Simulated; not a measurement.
CsGeI$_{3}$ in Pm-3m

Space group Pm-3m (No. 221); a = 5.986 Å, b = 5.986 Å, c = 5.986 Å, α = 90.00°, β = 90.00°, γ = 90.00°

| atom | site | symmetry | x | y | z |
|---|---|---|---|---|---|
| Cs | 1a | m-3m | 0.0000 | 0.0000 | 0.0000 |
| Ge | 1b | m-3m | 0.5000 | 0.5000 | 0.5000 |
| I | 3c | 4/mm.m | 0.0000 | 0.5000 | 0.5000 |

**Question.** Do the factor-group analysis of the Γ-point phonons.

**Answer.** Point group m-3m, 5 atoms in the primitive cell, 15 modes. Γ = 4T1u + T2u. Acoustic: T1u. IR active: 3T1u. Raman active: none. Silent: T2u. (Labels as in phonopy's character tables, standard setting.)

**Question.** Can this crystal be polar, piezoelectric or chiral, and how many independent tensor components has it?

**Answer.** 
| Property | Result |
|---|---|
| Point group | m-3m |
| Centre of inversion | yes |
| Chiral (Sohncke) group | no |
| Spontaneous polarisation | forbidden |
| Dielectric tensor | 1 independent; non-zero ε11, ε22, ε33 |
| Piezoelectric tensor | all zero |
| Elastic tensor | 3 independent; non-zero C11, C12, C13, C22, C23, C33, C44, C55, C66 |

(Cartesian frame: a along x, b in the xy plane; Voigt indices.)

Cell and atoms are relaxed ones (PBE, not spin-polarised, no dispersion term). The cell is a decorated prototype, which may or may not be a known phase. (spglib and pymatgen; tolerance 0.01 Å.)
